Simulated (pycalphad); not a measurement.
## Effect of Ti content in Fe-Ti

Computed with pycalphad from the COST 507 light-alloy database (1999), at 1 atm. The data set is of 1999 and partly superseded. Phase fractions are per mole of atoms.

| alloy | liquidus (°C) | first solid | solidus (°C) | phases at 727 °C |
|---|---|---|---|---|
| Fe-2.03Ti (wt.%) | 1504 | BCC_A2 | 1457 | BCC_A2 0.99, LAVES_C14 0.01 |
| Fe-4.073Ti (wt.%) | 1467 | BCC_A2 | 1396 | BCC_A2 0.90, LAVES_C14 0.10 |
| Fe-6.131Ti (wt.%) | 1428 | BCC_A2 | 1345 | BCC_A2 0.82, LAVES_C14 0.18 |
| Fe-8.202Ti (wt.%) | 1388 | BCC_A2 | 1299 | BCC_A2 0.73, LAVES_C14 0.27 |
| Fe-25.3Ti (wt.%) | 1424 | LAVES_C14 | 1335 | LAVES_C14 0.96, BCC_A2 0.04 |
| Fe-34.21Ti (wt.%) | 1425 | LAVES_C14 | 1320 | LAVES_C14 0.84, FETI 0.16 |

Database names, with the compositions (at.%) that they take in these runs: LAVES_C14: Fe 63-73 Ti 27-37; FETI: Fe 50 Ti 50. BCC_A2 is bcc.
